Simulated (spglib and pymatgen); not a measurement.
# Dy2InNi2 structure problem

Given:

```yaml
crystal:
  lattice:
    - [7.33347, 0.00000, 0.00000]
    - [0.00000, 7.33347, 0.00000]
    - [0.00000, 0.00000, 3.57107]
  atoms:
    - { symbol: Dy, position: [0.17523, 0.67523, 0.50000] }
    - { symbol: Dy, position: [0.82477, 0.32477, 0.50000] }
    - { symbol: Dy, position: [0.32477, 0.17523, 0.50000] }
    - { symbol: Dy, position: [0.67523, 0.82477, 0.50000] }
    - { symbol: In, position: [0.50000, 0.50000, 0.00000] }
    - { symbol: In, position: [0.00000, 0.00000, 0.00000] }
    - { symbol: Ni, position: [0.61746, 0.11746, 0.00000] }
    - { symbol: Ni, position: [0.38254, 0.88254, 0.00000] }
    - { symbol: Ni, position: [0.88254, 0.61746, 0.00000] }
    - { symbol: Ni, position: [0.11746, 0.38254, 0.00000] }
```

Q: Reduce this cell to its standard setting and name the space group.

A: Tetragonal, point group 4/mmm, Pearson symbol tP10; the primitive cell holds 10 atoms. Sites, in one of the equivalent choices of origin:

Space group P4/mbm (No. 127); a = 7.333 Å, b = 7.333 Å, c = 3.571 Å, α = 90.00°, β = 90.00°, γ = 90.00°

| atom | site | symmetry | x | y | z |
|---|---|---|---|---|---|
| Dy | 4h | m.2m | 0.3248 | 0.1752 | 0.5000 |
| In | 2a | 4/m.. | 0.0000 | 0.0000 | 0.0000 |
| Ni | 4g | m.2m | 0.1175 | 0.3825 | 0.0000 |

The structure is the DFT-relaxed one (GGA, GGA+U or r2SCAN) of Materials Project entry mp-1080118. By spglib and pymatgen, symprec 0.01 Å.
